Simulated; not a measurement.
One base run on MgAl2S4 (P1, 7 atoms in the cell) and variants with one or two settings moved

```
CELL_PARAMETERS angstrom
      1.85762     1.07249    12.96114
     -1.85762     1.07249    12.96114
      0.00000    -2.14499    12.96114
ATOMIC_POSITIONS crystal
  Mg 0.98842 0.03930 0.97594
  Al 0.24291 0.23638 0.24140
  Al 0.74241 0.74485 0.78201
  S  0.11891 0.11978 0.11810
  S  0.90133 0.89594 0.86115
  S  0.27947 0.31459 0.28893
  S  0.72655 0.64916 0.73247
```

Base run A: HSE06, default PAW files made with PBE, self-consistent single point.

Its settings: basis.ecutwfc = 420 eV; kpoints.mp_grid.grid = 4 4 4; hamiltonian.xc = hse06; hamiltonian.pseudopotentials = {kind: paw} (the program's default PAW files); scf.occupations.method = gaussian; scf.occupations.width = 0.02 eV.

The starting cell comes from a database of computed structures (which also holds hypothetical and non-ambient phases and stackings), without a prior relaxation at this level. Its atoms were displaced at random from the sites of space group no. 166. In the base run, forces exceed 1 eV/Å. The program's pressure includes its estimate of the finite-basis (Pulay) stress.

ΔF is the free energy per atom less that of run A. A dash stands where there is no value to compare (another energy zero or no entropy term, no result, no spin, no clean gap, or a mesh too coarse for one). Absolute energies have different zeros for different potentials, functionals, Hubbard and dispersion terms and are not compared across them.

| run | change | ΔF (meV/atom) | pressure (GPa) | largest force (eV/Å) | gap on the mesh (eV) |
|---|---|---|---|---|---|
| A | base | 0.00 | 0.23 | 2.529 | 2.818 |
| B | hamiltonian.xc: hse06 → pbesol [PBEsol] | – | 0.08 | 2.404 | 1.743 |
| C | hamiltonian.xc: hse06 → pbe0 [PBE0] | – | 0.16 | 2.525 | 3.547 |
| D | scf.convergence.dr2_threshold: default (1e-07 eV) → 0.0001 eV | 0.00 | 0.23 | 2.529 | 2.818 |
| E | scf.mixing.algorithm: default (the program chose MSR1) → anderson; scf.mixing.beta: default → 0.3 | 0.00 | 0.23 | 2.529 | 2.818 |
| F | scf.mixing.algorithm: default (the program chose MSR1) → msr1 | 0.00 | 0.23 | 2.529 | 2.818 |

Run B against A: The pressure goes from 0.23 to 0.08 GPa, the largest force goes from 2.529 to 2.404 eV/Å and the gap on the mesh goes from 2.818 to 1.743 eV.

Run C against A: The pressure hardly changes (0.23 to 0.16 GPa), the largest force hardly changes (2.529 to 2.525 eV/Å) and the gap on the mesh goes from 2.818 to 3.547 eV.

Run E against A: The free energy is nearly the same (within 1 meV/atom), the pressure stays at 0.23 GPa, the largest force stays at 2.529 eV/Å and the gap on the mesh stays at 2.818 eV.

Keys are those of the program.
